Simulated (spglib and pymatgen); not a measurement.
Space group Fm-3m (No. 225); a = b = c = 8.485 Å, α = β = γ = 90.00°

| atom | site | symmetry | x | y | z |
|---|---|---|---|---|---|
| Ba | 8c | -43m | 0.2500 | 0.2500 | 0.2500 |
| Er | 4a | m-3m | 0.0000 | 0.0000 | 0.0000 |
| Sb | 4b | m-3m | 0.5000 | 0.5000 | 0.5000 |
| O | 24e | 4m.m | 0.0000 | 0.0000 | 0.2620 |

**Question.** List all atoms of the conventional cell.

**Answer.** 40 atoms, in fractional coordinates:

| atom | x | y | z |
|---|---|---|---|
| Ba | 0.2500 | 0.2500 | 0.2500 |
| Ba | 0.2500 | 0.2500 | 0.7500 |
| Ba | 0.2500 | 0.7500 | 0.2500 |
| Ba | 0.2500 | 0.7500 | 0.7500 |
| Ba | 0.7500 | 0.2500 | 0.2500 |
| Ba | 0.7500 | 0.2500 | 0.7500 |
| Ba | 0.7500 | 0.7500 | 0.2500 |
| Ba | 0.7500 | 0.7500 | 0.7500 |
| Er | 0.0000 | 0.0000 | 0.0000 |
| Er | 0.0000 | 0.5000 | 0.5000 |
| Er | 0.5000 | 0.0000 | 0.5000 |
| Er | 0.5000 | 0.5000 | 0.0000 |
| Sb | 0.0000 | 0.0000 | 0.5000 |
| Sb | 0.0000 | 0.5000 | 0.0000 |
| Sb | 0.5000 | 0.0000 | 0.0000 |
| Sb | 0.5000 | 0.5000 | 0.5000 |
| O | 0.0000 | 0.0000 | 0.2620 |
| O | 0.0000 | 0.0000 | 0.7380 |
| O | 0.0000 | 0.2380 | 0.5000 |
| O | 0.0000 | 0.2620 | 0.0000 |
| O | 0.0000 | 0.5000 | 0.2380 |
| O | 0.0000 | 0.5000 | 0.7620 |
| O | 0.0000 | 0.7380 | 0.0000 |
| O | 0.0000 | 0.7620 | 0.5000 |
| O | 0.2380 | 0.0000 | 0.5000 |
| O | 0.2380 | 0.5000 | 0.0000 |
| O | 0.2620 | 0.0000 | 0.0000 |
| O | 0.2620 | 0.5000 | 0.5000 |
| O | 0.5000 | 0.0000 | 0.2380 |
| O | 0.5000 | 0.0000 | 0.7620 |
| O | 0.5000 | 0.2380 | 0.0000 |
| O | 0.5000 | 0.2620 | 0.5000 |
| O | 0.5000 | 0.5000 | 0.2620 |
| O | 0.5000 | 0.5000 | 0.7380 |
| O | 0.5000 | 0.7380 | 0.5000 |
| O | 0.5000 | 0.7620 | 0.0000 |
| O | 0.7380 | 0.0000 | 0.0000 |
| O | 0.7380 | 0.5000 | 0.5000 |
| O | 0.7620 | 0.0000 | 0.5000 |
| O | 0.7620 | 0.5000 | 0.0000 |

The structure is the DFT-relaxed one (GGA, GGA+U or r2SCAN) of Materials Project entry mp-6231. Worked out with spglib and pymatgen to 0.01 Å.
